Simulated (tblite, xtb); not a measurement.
Br$_{3}$Si, charge +1, singlet, at a GFN2-xTB geometry (a state made from the parent by changing its charge). Base run: xtb with GFN1-xTB.

xtb was given this input:
```
$ xtb mol.xyz --gfn 1 --chrg 1 --json

# file mol.xyz
4

Br     2.01702864    -0.73388577     0.00999544
Si     0.00017420     0.00030098    -0.01683705
Br    -1.64382265    -1.37963243    -0.03942368
Br    -0.37327567     2.11339781     0.03616306
```

Programs used: tblite, xtb; a row that names a program was run with it.

The base run was repeated with changes; each row names its change, and settings that it needs were set with it.

```
change                                                      ΔE vs base (kJ/mol)  HOMO-LUMO gap (eV)  G_solv (kcal/mol)  SCF cycles
----------------------------------------------------------  -------------------  ------------------  -----------------  ----------
base                                                                       0.00                4.39                  -          11
alpb = acetone                                                           -186.3                4.40             -44.56          11
program = tblite; method = gfn1; option = --spin-polarized                 0.00                   -                  -           -
file = coord                                                               0.00                4.39                  -          11
alpb = ether                                                             -105.0                4.36             -25.66          10
program = tblite; method = gfn1                                            0.00                   -                  -           -
etemp = 10000                                                             -61.4                4.48                  -          10
acc = 30                                                                   0.00                4.39                  -           9
acc = 1000                                                                 0.01                4.40                  -           7
program = tblite; method = gfn1; option = (--etemp, 2000)                  0.00                   -                  -           -
acc = 0.1                                                                  0.00                4.39                  -          11
program = tblite; method = gfn1; option = (--alpb, water)                -156.6                   -                  -           -
```

ALPB and GBSA are two models with their own fitted parameters for each solvent, which aren't always the measured dielectric constant.
